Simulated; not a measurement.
DFT, PBE, plane waves, the program's default PAW files: Al, long cell, atoms displaced (from the phase in space group 194, mp-2647008) (Al16), 16 atoms. Basis and mesh were picked for this test and aren't claimed converged.

```
Item                                                        Value
------------------------------  ---------------------------------
cell                            2.81, 2.81, 38.93 Å; 90, 90, 120°
distance to the nearest atom                       2.80 to 2.90 Å
task                                                 single point
k mesh                                                    12×12×1
hamiltonian.xc                                                pbe
kind of files                                                 paw
scf.occupations.method                                fermi_dirac
scf.occupations.width                                      0.1 eV
output.forces                                                true
binding of workers (--pin)                                    off
k-point pools (--kpoint-pools)                                  1
memory maximum (--max-ram)                                   8GiB
accuracy                                         medium (default)
basis.precision                                    auto (default)
basis.xc_grid                                         2 (default)
scf.eigensolver.kind                               auto (default)
scf.mixing.algorithm                               auto (default)
scf.mixing.preconditioner                          auto (default)
scf.convergence.dr2_threshold               2.66711e-07 (default)
scf.lower_state_search                            light (default)
k-points after symmetry                                        74
bands at the start                                             40
electrons                                                      48
plane waves at Γ                                             5279
cutoff (eV)                                                   420
FFT grid                                                20×20×270
symmetry operations                                             1
```

One run each. The counts of a restarted run leave out the earlier run.

All on 4 threads. Base settings, kept where nothing else is said: earlier_run = none (default) (scf.initial_density.chi_scale, scf.initial_density.normalization, checkpoint.read, checkpoint.density_extrapolation, kpoints.initial_grid not set). The settings tried:
- checkpoint.read = first.ck, earlier_run = first_atom_moved_ang=0 orbitals_saved=true scf.convergence.dr2_threshold=0.001
- scf.initial_density.chi_scale = 0, scf.initial_density.normalization = cell
- scf.initial_density.chi_scale = 0.1
- checkpoint.read = first.ck, earlier_run = first_atom_moved_ang=0.1 orbitals_saved=false, checkpoint.density_extrapolation = follow_atoms
- checkpoint.read = first.ck, earlier_run = first_atom_moved_ang=0 orbitals_saved=false scf.convergence.dr2_threshold=0.001
- the base settings
- checkpoint.read = first.ck, earlier_run = first_atom_moved_ang=0.1 orbitals_saved=false
- checkpoint.read = first.ck, earlier_run = first_atom_moved_ang=0.03 orbitals_saved=true, checkpoint.density_extrapolation = none
- checkpoint.read = first.ck, earlier_run = first_atom_moved_ang=0 orbitals_saved=false kpoints.mp_grid.grid=6×6×1
- checkpoint.read = first.ck, earlier_run = first_atom_moved_ang=0 orbitals_saved=false hamiltonian.xc=lda
- checkpoint.read = first.ck, earlier_run = first_atom_moved_ang=0.1 orbitals_saved=false, checkpoint.density_extrapolation = none
- checkpoint.read = first.ck, earlier_run = first_atom_moved_ang=0.03 orbitals_saved=false
- kpoints.initial_grid = auto
- checkpoint.read = first.ck, earlier_run = first_atom_moved_ang=0.3 orbitals_saved=false

Problem. Name the extremes by SCF iterations (all cycles of the run, searches included): fewest, most, and any that don't converge.

Solution. Fewest SCF iterations (all cycles of the run, searches included), with those close behind: checkpoint.read = first.ck, earlier_run = first_atom_moved_ang=0 orbitals_saved=false scf.convergence.dr2_threshold=0.001 (2); checkpoint.read = first.ck, earlier_run = first_atom_moved_ang=0 orbitals_saved=true scf.convergence.dr2_threshold=0.001 (2); checkpoint.read = first.ck, earlier_run = first_atom_moved_ang=0.03 orbitals_saved=false (5); checkpoint.read = first.ck, earlier_run = first_atom_moved_ang=0.1 orbitals_saved=false (5); checkpoint.read = first.ck, earlier_run = first_atom_moved_ang=0.1 orbitals_saved=false, checkpoint.density_extrapolation = follow_atoms (5); checkpoint.read = first.ck, earlier_run = first_atom_moved_ang=0 orbitals_saved=false kpoints.mp_grid.grid=6×6×1 (5). Most among those that reach the base run's result: kpoints.initial_grid = auto (11); checkpoint.read = first.ck, earlier_run = first_atom_moved_ang=0.1 orbitals_saved=false, checkpoint.density_extrapolation = none (8). All converged.

```csv
setting,"SCF iterations (all cycles of the run, searches included)",applications of H to a band,end
"checkpoint.read = first.ck, earlier_run = first_atom_moved_ang=0 orbitals_saved=false scf.convergence.dr2_threshold=0.001",2,31539,converged
"checkpoint.read = first.ck, earlier_run = first_atom_moved_ang=0 orbitals_saved=true scf.convergence.dr2_threshold=0.001",2,17546,converged
"checkpoint.read = first.ck, earlier_run = first_atom_moved_ang=0.03 orbitals_saved=false",5,45054,converged
"checkpoint.read = first.ck, earlier_run = first_atom_moved_ang=0.1 orbitals_saved=false",5,39793,converged
"checkpoint.read = first.ck, earlier_run = first_atom_moved_ang=0.1 orbitals_saved=false, checkpoint.density_extrapolation = follow_atoms",5,39793,converged
"checkpoint.read = first.ck, earlier_run = first_atom_moved_ang=0 orbitals_saved=false kpoints.mp_grid.grid=6×6×1",5,40521,converged
the base settings,6,40321,converged
scf.initial_density.chi_scale = 0.1,6,40212,converged
"scf.initial_density.chi_scale = 0, scf.initial_density.normalization = cell",6,40212,converged
"checkpoint.read = first.ck, earlier_run = first_atom_moved_ang=0.3 orbitals_saved=false",6,42355,converged
"checkpoint.read = first.ck, earlier_run = first_atom_moved_ang=0 orbitals_saved=false hamiltonian.xc=lda",6,48418,converged
"checkpoint.read = first.ck, earlier_run = first_atom_moved_ang=0.03 orbitals_saved=true, checkpoint.density_extrapolation = none",7,36341,converged
"checkpoint.read = first.ck, earlier_run = first_atom_moved_ang=0.1 orbitals_saved=false, checkpoint.density_extrapolation = none",8,44632,converged
kpoints.initial_grid = auto,11,50039,converged
```

Keys are those of the program.
